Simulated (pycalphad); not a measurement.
# Freezing of Al-Zn alloys with rising Zn

Source of the numbers: pycalphad with the COST 507 light-alloy database (1999); pressure 1 atm. The database dates from 1999; later assessments differ in places, in temperatures and in the compounds included. Phase fractions are per mole of atoms.

Scheil-Gulliver runs (no diffusion in the solid, steps of 2 K) beside full equilibrium.

```tsv
alloy	liquidus (K)	Scheil, half solid (K)	Scheil, 80 % solid (K)	Scheil, invariant end (K)	liquid left at that end	equilibrium solidus (K)
Al-37.7Zn (wt.%)	865	836	781	654	0.06	783
Al-78.37Zn (wt.%)	___	___	at the invariant end	654	___	___
Al-90.59Zn (wt.%)	696	at the invariant end	at the invariant end	654	0.70	654
```

Task: Some entries are withheld; supply them.

Result: 
- Al-78.37Zn (wt.%), liquidus (K): 763
- Al-78.37Zn (wt.%), Scheil, half solid (K): 683
- Al-78.37Zn (wt.%), liquid left at that end: 0.39
- Al-78.37Zn (wt.%), equilibrium solidus (K): 677
